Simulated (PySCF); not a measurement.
Excitations are Tamm–Dancoff values on a coarser integration grid. The basis has no diffuse functions, so Rydberg states are missing or too high.

Species: H7AlSi2, SMILES `[SiH3][AlH][SiH3]` (charge 0, multiplicity 1).

### Question
Predict the S1–T1 gap (TDA), HOMO–LUMO gap, T1 excitation (TDA), HOMO and LUMO from PBE0-D4/def2-TZVP run with PySCF.

### Answer

| Item | Result |
|---|---|
| S1–T1 gap (TDA) | 0.65 eV |
| HOMO–LUMO gap | 4.89 eV |
| T1 excitation (TDA) | 2.97 eV |
| HOMO | -7.29 eV |
| LUMO | -2.39 eV |
